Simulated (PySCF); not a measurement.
Gas-phase reaction: 3 CCl₃ = CCl + 2 CCl₄

Computed with PySCF and rigid-rotor harmonic-oscillator thermochemistry at 1 bar. 'Table' is the NASA 1993 thermochemical table (part measured, part estimated). After a fit of one offset per element over all species, the range-separated, M06-2X, PBE0/def2-QZVP and CCSD(T)/def2-TZVPP enthalpies, where run, lie to one side of the table for CCl (-67 kJ/mol): a fault of the table's entry, another state or a shared error of the levels is possible; this was not checked at source. † marks an energy on the PBE0/def2-TZVP geometry and frequencies; other levels use their own. 6-31G* has spherical d functions here. Open shells (unrestricted): CCl₃ (multiplicity 2), CCl (multiplicity 2, electronic degeneracy 4); the rest are closed-shell singlets. Spin-orbit splitting is ignored; it lowers the true energy and changes the entropy of CCl. B3LYP is the form with VWN-RPA correlation. The harmonic model lacks anharmonicity and excited electronic states, which grow with temperature; levels with a mode under 35 cm⁻¹ are left out. The table's entry may be an old estimate for CCl₃, CCl (not checked at source).

ΔH° and ΔS° at 298 K: table 72 kJ, -46 J/K; B3LYP/def2-TZVP† 80 kJ, -61 J/K; BLYP/def2-TZVP† 76 kJ, -61 J/K; HF/6-31G* 128 kJ, -63 J/K; HF/def2-TZVP† 119 kJ, -61 J/K; ωB97M-V/def2-TZVP† 33 kJ, -61 J/K.

### Question
With the heat capacities included, give log10 K at 800, 1200, 1800, 2000, 2500 K for each.

### Answer
| T (K) | table | B3LYP/def2-TZVP† | BLYP/def2-TZVP† | HF/6-31G* | HF/def2-TZVP† | ωB97M-V/def2-TZVP† |
|---|---|---|---|---|---|---|
| 800 | -7.0 | -8.3 | -8.1 | -11.6 | -10.8 | -5.2 |
| 1200 | -5.3 | -6.5 | -6.3 | -8.7 | -8.1 | -4.4 |
| 1800 | -4.1 | -5.2 | -5.1 | -6.7 | -6.3 | -3.8 |
| 2000 | -3.9 | -5.0 | -4.9 | -6.3 | -6.0 | -3.7 |
| 2500 | -3.5 | -4.5 | -4.4 | -5.6 | -5.3 | -3.5 |
Ten kJ in ΔG° is worth 0.65 decades in K at 800 K and 0.21 at 2500 K. Holding ΔH° and ΔS° at their 298 K values would give -3.9 (table), -4.9 (B3LYP/def2-TZVP†), -4.8 (BLYP/def2-TZVP†) at 2500 K.
